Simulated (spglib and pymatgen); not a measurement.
Space group Cmcm (No. 63); a = 4.2501 Å, b = 16.5554 Å, c = 4.1919 Å, α = β = γ = 90.00°

```csv
atom,site,symmetry,x,y,z
Nd,4c,m2m,0.0000,0.1088,0.2500
Co,4c,m2m,0.0000,0.3168,0.2500
Ge,4c,m2m,0.0000,0.4541,0.2500
Ge,4c,m2m,0.0000,0.2502,0.7500
```

### Question
Expand the sites to the full conventional cell.

### Answer
16 atoms, in fractional coordinates:

| atom | x | y | z |
|---|---|---|---|
| Nd | 0.0000 | 0.1088 | 0.2500 |
| Nd | 0.0000 | 0.8912 | 0.7500 |
| Nd | 0.5000 | 0.3912 | 0.7500 |
| Nd | 0.5000 | 0.6088 | 0.2500 |
| Co | 0.0000 | 0.3168 | 0.2500 |
| Co | 0.0000 | 0.6832 | 0.7500 |
| Co | 0.5000 | 0.1832 | 0.7500 |
| Co | 0.5000 | 0.8168 | 0.2500 |
| Ge | 0.0000 | 0.4541 | 0.2500 |
| Ge | 0.0000 | 0.5459 | 0.7500 |
| Ge | 0.5000 | 0.0459 | 0.7500 |
| Ge | 0.5000 | 0.9541 | 0.2500 |
| Ge | 0.0000 | 0.2502 | 0.7500 |
| Ge | 0.0000 | 0.7498 | 0.2500 |
| Ge | 0.5000 | 0.2498 | 0.2500 |
| Ge | 0.5000 | 0.7502 | 0.7500 |

Structure: Materials Project mp-1080572, relaxed with DFT. By spglib and pymatgen, symprec 0.01 Å.
